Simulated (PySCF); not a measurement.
SiH2I2, SMILES [SiH2](I)I. Atoms are numbered in the order given.

```xyz
5

Si     0.0000     0.0000     1.1740
I      2.0211     0.0000    -0.1929
I     -2.0211     0.0000    -0.1929
H      0.0000     1.2307     2.0074
H      0.0000    -1.2307     2.0074
```

Geometry optimised at PBE0-D3(BJ)/def2-SVP. The isomer is the one that the SMILES or the coordinates give; other isomers of the formula were not compared. The def2 effective core potentials stand for the cores of I; spin–orbit coupling is left out.

The numbers are results of M06-2X/def2-TZVPD (PySCF), not measurements.

Symmetry labels are those of the subgroup C2v that the program uses (full group C2v).

Computed valence orbital energies around the gap with their symmetry:
```csv
orbital,symmetry,energy (eV)
HOMO−7,A1,-16.59
HOMO−6,B2,-12.36
HOMO−5,A1,-11.44
HOMO−4,B1,-11.00
HOMO−3,A1,-9.33
HOMO−2,A2,-9.16
HOMO−1,B2,-9.06
HOMO,B1,-8.86
LUMO,A1,-0.90
LUMO+1,B1,-0.13
LUMO+2,A1,0.39
LUMO+3,A1,0.48
```
